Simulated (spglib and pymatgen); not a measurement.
This cell was written in a non-standard basis with a shifted origin.

```xyz
38
Lattice="-6.5541 2.5688 3.6341 5.9760 -4.4933 1.6356 -0.3378 7.8803 2.6772" Properties=species:S:1:pos:R:3 pbc="T T T"
B     -0.2778     2.2579     4.8023
B     -0.7281     7.5474     3.8890
B     -3.3593     4.4172     5.3496
B      2.5041    -2.6669     3.3947
Ca    -2.6479     6.9515     6.8407
Ca    -1.4396     5.0130     2.3980
H      1.7276     2.3771     3.0235
H     -2.7928     7.4216     3.9488
H     -5.8151     9.5874     6.2152
H      0.5549     4.0509     4.2873
H      0.5535     0.8400     3.6175
H     -4.3032     3.2442     2.9439
H     -4.0173     5.1083     3.5271
H     -0.5425     1.6910     1.2421
H     -4.6423     7.9136     4.9514
H     -5.5669     6.1848     5.0215
H      1.4794     5.7797     4.2171
H     -3.2072     2.3932     5.3193
H     -1.5019     1.3590     3.5433
H     -1.2946     4.5430     5.2899
H     -2.2478     2.7252     3.0182
H      0.2676    -1.0241     3.0344
O     -2.0166     4.8524     5.8792
O      0.2305     6.5894     3.3136
O      2.9254     0.5044     2.2378
O      2.2361     2.8064     2.2909
O     -2.0708     7.1121     3.3595
O     -0.3277     3.6287     4.1812
O      1.3532    -1.9381     3.9546
O     -3.7598     8.3359     5.0574
O      2.0307     5.0609     4.6151
O     -2.2078     2.5251     2.0693
O     -0.1210     1.0110     0.6895
O     -0.3968    -0.3773     2.6804
O      0.8731     1.5290     4.2424
O     -1.5418     1.5591     4.4922
O     -0.1422     2.4104     6.2591
O     -3.3528     4.4615     3.8811
```

Question: Reduce this cell to its standard setting and name the space group.

Answer: Triclinic, point group -1, Pearson symbol aP38; the primitive cell holds 38 atoms. Sites, in one of the equivalent choices of origin:

Space group P-1 (No. 2); a = 5.6398 Å, b = 7.6535 Å, c = 7.8652 Å, α = 64.91°, β = 73.03°, γ = 71.34°

```tsv
atom	site	symmetry	x	y	z
Ca	2i	1	0.1500	0.2331	0.8242
B	2i	1	0.1789	0.9668	0.2356
B	2i	1	0.4093	0.4257	0.2862
H	2i	1	0.4516	0.0480	0.2942
H	2i	1	0.3753	0.7906	0.0763
H	2i	1	0.0800	0.7244	0.4554
H	2i	1	0.8737	0.2008	0.2165
H	2i	1	0.5882	0.1536	0.4455
H	2i	1	0.6673	0.5353	0.0488
H	2i	1	0.4512	0.3973	0.5377
H	2i	1	0.1412	0.3569	0.2098
O	2i	1	0.5843	0.0744	0.6976
O	2i	1	0.2366	0.9096	0.0640
O	2i	1	0.0053	0.1435	0.6186
O	2i	1	0.0593	0.1799	0.1675
O	2i	1	0.5564	0.2213	0.3138
O	2i	1	0.5830	0.5651	0.1651
O	2i	1	0.3083	0.4529	0.4712
O	2i	1	0.1981	0.4757	0.1875
```

The structure is the DFT-relaxed one (GGA, GGA+U or r2SCAN) of Materials Project entry mp-721875. By spglib and pymatgen, symprec 0.01 Å.
